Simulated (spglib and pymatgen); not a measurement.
Given:

```xyz
9
Lattice="6.9564 0.0000 0.0000 -3.4782 6.0244 0.0000 0.0000 0.0000 3.3075" Properties=species:S:1:pos:R:3 pbc="T T T"
Zr     1.4002     2.4253     1.6538
Zr    -2.0779     3.5991     1.6538
Zr     4.1559     0.0000     1.6538
Ga     2.5621     4.4377     0.0000
Ga    -0.9161     1.5867     0.0000
Ga     1.8322     0.0000     0.0000
Co     3.4782     2.0081     0.0000
Co     0.0000     4.0163     0.0000
Co     0.0000     0.0000     1.6538
```

Problem. Find the space group, the conventional cell and the occupied Wyckoff positions.

Solution. Hexagonal, point group -6m2, Pearson symbol hP9; the primitive cell holds 9 atoms. Sites, in one of the equivalent choices of origin:

Space group P-62m (No. 189); a = b = 6.956 Å, c = 3.308 Å, α = β = 90.00°, γ = 120.00°

```tsv
atom	site	symmetry	x	y	z
Zr	3g	m2m	0.4026	0.4026	0.5000
Ga	3f	m2m	0.0000	0.2634	0.0000
Co	2c	-6..	0.3333	0.6667	0.0000
Co	1b	-62m	0.0000	0.0000	0.5000
```

Structure: Materials Project mp-1079246, relaxed with DFT. By spglib and pymatgen, symprec 0.01 Å.
